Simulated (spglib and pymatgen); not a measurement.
```
CELL_PARAMETERS angstrom
      5.32393    -2.29652     0.00000
      5.32393     2.29652     0.00000
     -5.22945     0.00000     5.48064
ATOMIC_POSITIONS crystal
  Pr 0.46227 0.46227 0.20855
  Pr 0.53773 0.53773 0.79145
  Al 0.83727 0.83727 0.39238
  Al 0.16273 0.16273 0.60762
  Zn 0.16462 0.16462 0.22116
  Zn 0.83538 0.83538 0.77884
```

Task: Give the reciprocal lattice vectors (with 2π) and the volume of the Brillouin zone.

Result: rows in 1/Å:
```
 0.5901  -1.3680   0.5630
 0.5901   1.3680   0.5630
 0.0000   0.0000   1.1464
```

Zone volume 1.851 Å⁻³.

Task: How many irreducible k-points remain of a Γ-centred 12×12×8 mesh, with time reversal?

Result: 320 of 1152.

The structure is the DFT-relaxed one (GGA, GGA+U or r2SCAN) of Materials Project entry mp-1219678. (spglib and pymatgen; tolerance 0.01 Å.)
